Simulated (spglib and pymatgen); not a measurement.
The cell below is in an arbitrary setting: basis, origin, orientation and order of atoms are not standard.

```
CELL_PARAMETERS angstrom
      5.55994     6.72471    -5.45230
    -18.31546    -6.13831     2.87624
     -8.99259     2.87829     4.08791
ATOMIC_POSITIONS crystal
  Ba 0.80347 0.27329 0.68699
  Ba 0.04920 0.77329 0.93272
  Ba 0.30347 0.77329 0.44126
  Ba 0.96587 0.02329 0.27033
  Ba 0.63253 0.02329 0.60366
  Ba 0.46587 0.52329 0.77033
  Ba 0.13253 0.52329 0.10366
  Ba 0.54920 0.27329 0.94126
  Ba 0.29493 0.27329 0.43272
  Ba 0.79493 0.77329 0.18699
  Bi 0.04920 0.77329 0.57808
  Bi 0.44029 0.77329 0.18699
  Bi 0.54920 0.27329 0.29590
  Bi 0.15811 0.27329 0.68699
  Bi 0.94029 0.27329 0.07808
  Bi 0.65811 0.77329 0.79590
```

### Question
Find the space group, the conventional cell and the occupied Wyckoff positions.

### Answer
Hexagonal, point group 6/mmm, Pearson symbol hP16; the primitive cell holds 16 atoms. Sites, in one of the equivalent choices of origin:

Space group P6₃/mcm (No. 193); a = b = 10.289 Å, c = 7.989 Å, α = β = 90.00°, γ = 120.00°

| atom | site | symmetry | x | y | z |
|---|---|---|---|---|---|
| Ba | 4d | 3.2 | 0.3333 | 0.6667 | 0.0000 |
| Ba | 6g | m2m | 0.2543 | 0.2543 | 0.2500 |
| Bi | 6g | m2m | 0.6089 | 0.6089 | 0.2500 |

Coordinates from mp-29621 of the Materials Project (computed, not measured). Analysis: spglib and pymatgen, 0.01 Å.
